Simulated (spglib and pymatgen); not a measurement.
Simulated powder pattern, Cu Kα, λ = 1.54184 Å (kinematic, ideal powder, no thermal factors, no anomalous dispersion; the 14 strongest lines at most, above 1 %, up to 2θ = 90°):

```csv
2θ (°),I/Imax (%)
10.85,100
14.43,37
21.79,74
23.73,86
23.74,90
25.09,70
25.31,36
25.93,29
29.10,68
32.41,36
32.49,41
32.94,36
34.66,30
36.11,29
```

Problem. To which candidate does the pattern belong?
A. Na6P4W, P6₃mc (No. 186), a = b = 9.1000 Å, c = 7.1312 Å, α = β = 90.00°, γ = 120.00°
B. Na2W4O13, P-1 (No. 2), a = 3.8519 Å, b = 8.3307 Å, c = 8.4198 Å, α = 95.66°, β = 103.09°, γ = 90.41°
C. Bi2WO6, Aea2 (No. 41), a = 5.4871 Å, b = 16.5525 Å, c = 5.4934 Å, α = β = γ = 90.00°
D. La6WO12, R-3, hexagonal axes (No. 148), a = b = 10.2974 Å, c = 9.9241 Å, α = β = 90.00°, γ = 120.00°

Solution. B, Na2W4O13, P-1 (No. 2), a = 3.8519 Å, b = 8.3307 Å, c = 8.4198 Å, α = 95.66°, β = 103.09°, γ = 90.41°

Other candidates: Bi2WO6, DFT-relaxed, Materials Project mp-23329; La6WO12, DFT-relaxed, Materials Project mp-755135; Na6P4W, DFT-relaxed, Materials Project mp-9007.

Coordinates from mp-27248 of the Materials Project (computed, not measured). (spglib and pymatgen; tolerance 0.01 Å.)
